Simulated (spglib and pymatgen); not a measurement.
Space group P2₁/c (No. 14); a = 5.390 Å, b = 11.515 Å, c = 7.870 Å, α = γ = 90.00°, β = 91.49°

| atom | site | symmetry | x | y | z |
|---|---|---|---|---|---|
| Li | 4e | 1 | 0.7409 | 0.2286 | 0.1456 |
| Li | 4e | 1 | 0.2396 | 0.0868 | 0.3696 |
| Te | 4e | 1 | 0.2810 | 0.4132 | 0.3167 |
| S | 4e | 1 | 0.2810 | 0.9023 | 0.1366 |
| S | 4e | 1 | 0.2549 | 0.5729 | 0.1300 |
| S | 4e | 1 | 0.2318 | 0.2556 | 0.1223 |

### Question
Generate every atomic position in the conventional cell.

### Answer
24 atoms, in fractional coordinates:

```csv
atom,x,y,z
Li,0.2591,0.7286,0.3544
Li,0.2591,0.7714,0.8544
Li,0.7409,0.2286,0.1456
Li,0.7409,0.2714,0.6456
Li,0.2396,0.0868,0.3696
Li,0.2396,0.4132,0.8696
Li,0.7604,0.5868,0.1304
Li,0.7604,0.9132,0.6304
Te,0.2810,0.0868,0.8167
Te,0.2810,0.4132,0.3167
Te,0.7190,0.5868,0.6833
Te,0.7190,0.9132,0.1833
S,0.2810,0.5977,0.6366
S,0.2810,0.9023,0.1366
S,0.7190,0.0977,0.8634
S,0.7190,0.4023,0.3634
S,0.2549,0.5729,0.1300
S,0.2549,0.9271,0.6300
S,0.7451,0.0729,0.3700
S,0.7451,0.4271,0.8700
S,0.2318,0.2444,0.6223
S,0.2318,0.2556,0.1223
S,0.7682,0.7444,0.8777
S,0.7682,0.7556,0.3777
```

The structure is the DFT-relaxed one (GGA, GGA+U or r2SCAN) of Materials Project entry mp-558731. Worked out with spglib and pymatgen to 0.01 Å.
